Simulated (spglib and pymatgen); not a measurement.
# Ce$_{8}$Re$_{13}$B$_{12}$: a form to analyse

Ce8Re13B12: trigonal, a = 10.6563 Å, b = 10.6563 Å, c = 14.5834 Å, α = 90.00°, β = 90.00°, γ = 120.00°.

Question: Give the spacings of the planes (-1 1 2) and (031) and the angle between them.

Answer: d(-1 1 2) = 5.721 Å, d(031) = 3.010 Å, angle between normals 62.3°; both lie in the zone [-5 1 -3].

Question: Give the spacings of the planes (001) and (1 -1 3) and the angle between them.

Answer: d(001) = 14.583 Å, d(1 -1 3) = 4.301 Å, angle between normals 27.8°; both lie in the zone [110].

Question: Give the spacings of the planes (2 1 -2) and (-1 3 0) and the angle between them.

Answer: d(2 1 -2) = 3.147 Å, d(-1 3 0) = 3.488 Å, angle between normals 63.2°; both lie in the zone [627].

Structure: Materials Project mp-1202101, relaxed with DFT. Analysis: spglib and pymatgen, 0.01 Å.
